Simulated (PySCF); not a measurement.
Gas-phase reaction: 3 SiH2ClNH2 + N + Si → 3 Cl + 4 H2SiNH

Energies from PySCF, thermal terms from the rigid-rotor harmonic-oscillator model, ideal gas at 1 bar. † marks an energy on the PBE0/def2-TZVP geometry and frequencies; other levels use their own. Open shells (unrestricted): N (multiplicity 4), Si (multiplicity 3), Cl (multiplicity 2); the rest are closed-shell singlets. Spin-orbit splitting is ignored; it lowers the true energy and changes the entropy of Si, Cl. SiH2ClNH2, H2SiNH: computed as isolated molecules; such fragments, hydroxides, amides, oligomers or adducts are transient or little studied in the gas.

| level | ΔH°(298 K), kJ |
|---|---|
| PBE/def2-TZVP† | ___ |
| PBE0/def2-QZVP† | 852 |
| PBE0/def2-TZVP | 856 |
| LDA/def2-TZVP† | ___ |
| ωB97M-V/def2-TZVP† | 847 |
| ωB97X-V/def2-TZVP† | ___ |

### Question
Complete the blanks.

### Answer

- PBE/def2-TZVP†, ΔH°(298 K), kJ: 754
- LDA/def2-TZVP†, ΔH°(298 K), kJ: 837
- ωB97X-V/def2-TZVP†, ΔH°(298 K), kJ: 855
